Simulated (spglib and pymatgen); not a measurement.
Consider the following.

```xyz
20
Lattice="5.8198 0.0000 0.0000 -2.9099 5.0401 0.0000 0.0000 0.0000 12.2390" Properties=species:S:1:pos:R:3 pbc="T T T"
Nb     0.0000     3.3601     6.1472
Nb     2.9099     1.6800     0.0277
Nb     0.0000     3.3601    12.2114
Nb     2.9099     1.6800     6.0918
Nb     0.0000     0.0000     6.1195
Nb     0.0000     0.0000     0.0000
V      2.9099     1.6800     9.1793
V      0.0000     3.3601     3.0598
S      1.9286     3.3697     4.5478
S      3.8659     3.3551    10.6673
S     -0.9726     5.0255     4.5478
S      0.9813     1.6704    10.6673
S     -0.9559     1.6851     4.5478
S      3.8826     0.0147    10.6673
S      0.9559     1.6851     1.5717
S      1.9373     0.0147     7.6912
S     -1.9286     3.3697     1.5717
S      1.9540     3.3551     7.6912
S      0.9726     5.0255     1.5717
S      4.8385     1.6704     7.6912
```

Question: Determine the space group and list the independent atoms.

Answer: Hexagonal, point group 622, Pearson symbol hP20; the primitive cell holds 20 atoms. Sites, in one of the equivalent choices of origin:

Space group P6₃22 (No. 182); a = 5.8198 Å, b = 5.8198 Å, c = 12.2390 Å, α = 90.00°, β = 90.00°, γ = 120.00°

```csv
atom,site,symmetry,x,y,z
Nb,4f,3..,0.6667,0.3333,0.0023
Nb,2a,32.,0.0000,0.0000,0.0000
V,2c,3.2,0.3333,0.6667,0.2500
S,12i,1,0.0029,0.3343,0.3716
```

Coordinates from mp-15958 of the Materials Project (computed, not measured). Analysis: spglib and pymatgen, 0.01 Å.
